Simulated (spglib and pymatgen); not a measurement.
## CdPdF₆: a form to analyse

A powder of CdPdF₆ is trigonal.

Simulated powder pattern, Fe Kα, λ = 1.93735 Å (kinematic, ideal powder, no thermal factors, no anomalous dispersion; the 18 strongest lines at most, above 1 %, up to 2θ = 90°):

```
2θ (°)  I/Imax (%)
------  ----------
29.95          100
40.59           45
45.05           18
47.24          2.3
51.23          8.5
55.05           19
62.23           12
67.33           30
70.65          8.5
73.78           15
80.08           13
83.15           11
87.84          5.3
89.41          4.9
```

Index the lines and give the lattice centring and cell parameters.

Centring R, a = 5.057 Å, b = 5.057 Å, c = 14.505 Å, α = 90.00°, β = 90.00°, γ = 120.00°. Lines: 29.95° (0 1 -1 2), 40.59° (1 0 -1 4), 45.05° (1 1 -2 0), 47.24° (0006), 51.23° (1 1 -2 3)+(2 -1 -1 3), 55.05° (2 0 -2 2), 62.23° (0 2 -2 4), 67.33° (2 -1 -1 6)+(1 1 -2 6), 70.65° (0 1 -1 8), 73.78° (3 -2 -1 2)+(1 2 -3 2), 80.08° (3 -1 -2 4)+(2 1 -3 4), 83.15° (3 0 -3 0), 87.84° (2 0 -2 8), 89.41° (1 0 -1 10). The structure behind the pattern has space group R-3, hexagonal axes (No. 148); the lines alone need not fix it.

Structure: Materials Project mp-13984, relaxed with DFT. Worked out with spglib and pymatgen to 0.01 Å.
